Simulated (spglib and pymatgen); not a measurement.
## LiNbO$_{3}$ in P2₁/c

Space group P2₁/c (No. 14); a = 6.187 Å, b = 8.266 Å, c = 9.509 Å, α = γ = 90.00°, β = 90.06°

| atom | site | symmetry | x | y | z |
|---|---|---|---|---|---|
| Li | 4e | 1 | 0.5190 | 0.1846 | 0.4803 |
| Li | 4e | 1 | 0.2230 | 0.8830 | 0.2701 |
| Nb | 4e | 1 | 0.0025 | 0.1978 | 0.0015 |
| Nb | 4e | 1 | 0.7337 | 0.0008 | 0.2428 |
| O | 4e | 1 | 0.0679 | 0.3690 | 0.1253 |
| O | 4e | 1 | 0.1832 | 0.6936 | 0.1350 |
| O | 4e | 1 | 0.6957 | 0.1611 | 0.0975 |
| O | 4e | 1 | 0.2742 | 0.3133 | 0.3956 |
| O | 4e | 1 | 0.0634 | 0.0128 | 0.1309 |
| O | 4e | 1 | 0.5158 | 0.4706 | 0.1579 |

**Question.** What layers does a cut along (100) meet, and what is the surface unit cell?

**Answer.** Surface mesh 8.266 Å × 9.509 Å, angle 90.0°, area 78.60 Å². The stacking repeats (up to a lateral shift) every 6.187 Å. Layers (atoms within 0.1 Å grouped), per mesh:

```json
[
 {"layer": "1", "height (Å)": "0.01", "atoms": "Li2 O2", "formal charge": "-2", "gap to next (Å)": "0.22"},
 {"layer": "2", "height (Å)": "0.23", "atoms": "O2 Li2", "formal charge": "-2", "gap to next (Å)": "1.10"},
 {"layer": "3", "height (Å)": "1.33", "atoms": "O2", "formal charge": "-4", "gap to next (Å)": "0.21"},
 {"layer": "4", "height (Å)": "1.54", "atoms": "O2 Nb2", "formal charge": "+6", "gap to next (Å)": "0.29"},
 {"layer": "5", "height (Å)": "1.83", "atoms": "Li2", "formal charge": "+2", "gap to next (Å)": "0.25"},
 {"layer": "6", "height (Å)": "2.08", "atoms": "O2", "formal charge": "-4", "gap to next (Å)": "0.73"},
 {"layer": "7", "height (Å)": "2.80", "atoms": "O4", "formal charge": "-8", "gap to next (Å)": "0.41"},
 {"layer": "8", "height (Å)": "3.21", "atoms": "Nb4", "formal charge": "+20", "gap to next (Å)": "0.41"},
 {"layer": "9", "height (Å)": "3.62", "atoms": "O4", "formal charge": "-8", "gap to next (Å)": "0.73"},
 {"layer": "10", "height (Å)": "4.34", "atoms": "O2", "formal charge": "-4", "gap to next (Å)": "0.25"},
 {"layer": "11", "height (Å)": "4.59", "atoms": "Li2", "formal charge": "+2", "gap to next (Å)": "0.29"},
 {"layer": "12", "height (Å)": "4.88", "atoms": "Nb2 O2", "formal charge": "+6", "gap to next (Å)": "0.21"},
 {"layer": "13", "height (Å)": "5.09", "atoms": "O2", "formal charge": "-4", "gap to next (Å)": "1.10"}
]
```

With formal charges Li +1, Nb +5, O -2: the layers are charged, but a repeat unit that starts at layer 2 has no dipole, Tasker type II (non-polar for that cut).

The structure is the DFT-relaxed one (GGA, GGA+U or r2SCAN) of Materials Project entry mp-1196213. By spglib and pymatgen, symprec 0.01 Å.
